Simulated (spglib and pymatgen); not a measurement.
The cell below is in an arbitrary setting: basis, origin, orientation and order of atoms are not standard.

```xyz
18
Lattice="5.4309 4.8400 -6.6298 -5.5617 2.3210 1.9678 -0.6578 11.5819 -1.1710" Properties=species:S:1:pos:R:3 pbc="T T T"
Ge    -1.0045    11.2567    -2.5088
Ge     1.3196    14.4508    -5.3119
Na     1.6030    11.5112    -5.6603
Na    -3.4510     3.6289     0.2917
Na    -1.2344    16.4020    -4.3781
Na     1.9190     6.3650    -3.7764
Na    -1.0070     5.6566    -0.3116
Na    -0.9461     7.7606    -2.8732
Na    -0.6301     2.6143    -0.9894
Na     1.5495     9.3055    -3.4426
O     -2.3745    12.2789    -3.0209
O      0.5897     6.3419    -1.8822
O      0.3832     7.7837    -4.7674
O      1.9179    15.9938    -5.8992
O      0.1136    11.0836    -3.8836
O     -1.6029     9.7137    -1.9215
O     -2.8721    15.7496    -2.8321
O      0.2014    14.6239    -3.9371
```

Problem. Determine the space group and list the independent atoms.

Solution. Triclinic, point group -1, Pearson symbol aP18; the primitive cell holds 18 atoms. Sites, in one of the equivalent choices of origin:

Space group P-1 (No. 2); a = 5.6576 Å, b = 5.6637 Å, c = 8.5459 Å, α = 81.35°, β = 71.36°, γ = 68.11°

| atom | site | symmetry | x | y | z |
|---|---|---|---|---|---|
| Na | 2i | 1 | 0.9816 | 0.2345 | 0.0638 |
| Na | 2i | 1 | 0.4474 | 0.7399 | 0.1037 |
| Na | 2i | 1 | 0.1077 | 0.2271 | 0.6801 |
| Na | 2i | 1 | 0.7411 | 0.2571 | 0.4870 |
| Ge | 2i | 1 | 0.3429 | 0.2210 | 0.2552 |
| O | 2i | 1 | 0.6634 | 0.0294 | 0.1377 |
| O | 2i | 1 | 0.2035 | 0.4751 | 0.1240 |
| O | 2i | 1 | 0.1392 | 0.0300 | 0.3046 |
| O | 2i | 1 | 0.3520 | 0.3453 | 0.4286 |

The structure is the DFT-relaxed one (GGA, GGA+U or r2SCAN) of Materials Project entry mp-2970. By spglib and pymatgen, symprec 0.01 Å.
